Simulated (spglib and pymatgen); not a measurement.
A powder of Nb3Cl8 is trigonal.

Simulated powder pattern, Cu Kα, λ = 1.54184 Å (kinematic, ideal powder, no thermal factors, no anomalous dispersion; the 18 strongest lines at most, above 1 %, up to 2θ = 90°):

```tsv
2θ (°)	I/Imax (%)
13.87	100
15.04	26
16.57	16
20.52	23
31.89	8.9
33.51	86
41.16	14
41.73	56
46.01	12
46.81	8.8
51.24	7.8
53.10	21
53.92	18
55.96	6.6
65.00	7.1
70.02	6.5
70.42	6.1
82.98	7.3
```

Question: Assign Miller indices and find the cell.

Answer: Centring P, a = b = 6.8013 Å, c = 12.7679 Å, α = β = 90.00°, γ = 120.00°. Lines: 13.87° (0002), 15.04° (1 0 -1 0), 16.57° (0 1 -1 1)+(1 0 -1 1), 20.52° (1 0 -1 2)+(0 1 -1 2), 31.89° (0 1 -1 4)+(1 0 -1 4), 33.51° (2 0 -2 2), 41.16° (2 1 -3 1)+(1 2 -3 1), 41.73° (2 0 -2 4)+(0 2 -2 4), 46.01° (1 2 -3 3)+(2 1 -3 3), 46.81° (3 0 -3 1)+(0 3 -3 1), 51.24° (0 3 -3 3)+(3 0 -3 3), 53.10° (0 2 -2 6)+(2 0 -2 6), 53.92° (2 2 -4 0), 55.96° (2 2 -4 2), 65.00° (0 4 -4 2)+(4 0 -4 2), 70.02° (2 3 -5 1)+(3 2 -5 1), 70.42° (0 4 -4 4)+(4 0 -4 4), 82.98° (2 2 -4 8). The structure behind the pattern has space group P-3m1 (No. 164); the lines alone need not fix it.

Structure: Materials Project mp-29950, relaxed with DFT. Analysis: spglib and pymatgen, 0.01 Å.
